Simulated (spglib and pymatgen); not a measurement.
```
Nd2CuO4
1.0
   -1.97240     1.97240     6.12765
    1.97240    -1.97240     6.12765
    1.97240     1.97240    -6.12765
Nd Cu O
2 1 4
Direct
  0.64905   0.64905   0.00000
  0.35095   0.35095   0.00000
  0.00000   0.00000   0.00000
  0.75000   0.25000   0.50000
  0.25000   0.75000   0.50000
  0.50000   0.00000   0.50000
  0.00000   0.50000   0.50000
```

### Question
Give the reciprocal lattice vectors (with 2π) and the volume of the Brillouin zone.

### Answer
rows in 1/Å:
```
0.0000  1.5928  0.5127
1.5928  0.0000  0.5127
1.5928  1.5928  0.0000
```

Zone volume 2.601 Å⁻³.

### Question
Reduce the Γ-centred 16×16×16 Monkhorst–Pack mesh by symmetry and time reversal: how many points are left?

### Answer
349 of 4096.

Coordinates from mp-4158 of the Materials Project (computed, not measured). (spglib and pymatgen; tolerance 0.01 Å.)
